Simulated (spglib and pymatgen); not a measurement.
**CsB₃H₈: a form to analyse**

An unreduced description of a crystal follows.

```
CsB3H8
1.0
    9.49762     4.43672     3.80877
   -9.49762     4.43672    -3.80877
    9.49762     0.00000     7.61754
B Cs H
6 2 16
Direct
  0.06184   0.19667   0.20732
  0.13464   0.46567   0.30892
  0.84504   0.17607   0.80892
  0.11404   0.24887   0.70732
  0.87264   0.38587   0.39652
  0.92484   0.43807   0.89652
  0.56374   0.89777   0.31192
  0.41294   0.74697   0.81192
  0.73614   0.36777   0.95892
  0.18734   0.96337   0.89142
  0.63684   0.23747   0.07852
  0.91234   0.23837   0.16642
  0.34214   0.40897   0.04472
  0.03734   0.06657   0.65772
  0.63654   0.50237   0.70612
  0.24414   0.27337   0.15772
  0.08354   0.39897   0.93092
  0.90174   0.96857   0.54472
  0.34734   0.12337   0.39142
  0.80834   0.67417   0.20612
  0.91174   0.22717   0.43092
  0.94294   0.57457   0.45892
  0.07234   0.39837   0.66642
  0.07324   0.67387   0.57852
```

Problem. What is the symmetry of this crystal? Give space group, standard cell and sites.

Solution. Orthorhombic, point group mm2, Pearson symbol oS48; the primitive cell holds 24 atoms. Sites, in one of the equivalent choices of origin:

Space group Ama2 (No. 40); a = 9.4976 Å, b = 8.8734 Å, c = 7.6175 Å, α = 90.00°, β = 90.00°, γ = 90.00°

```
atom  site  symmetry       x       y       z
----  ----  --------  ------  ------  ------
Cs      4b       m..  0.7500  0.1746  0.0014
B       8c         1  0.1554  0.2239  0.9964
B       4b       m..  0.7500  0.1052  0.4999
H       8c         1  0.1124  0.1641  0.1297
H       8c         1  0.1125  0.1700  0.8599
H       4b       m..  0.7500  0.0298  0.3678
H       4b       m..  0.2500  0.4682  0.1347
H       8c         1  0.5994  0.1466  0.4996
```

Structure: Materials Project mp-1191955, relaxed with DFT. (spglib and pymatgen; tolerance 0.01 Å.)
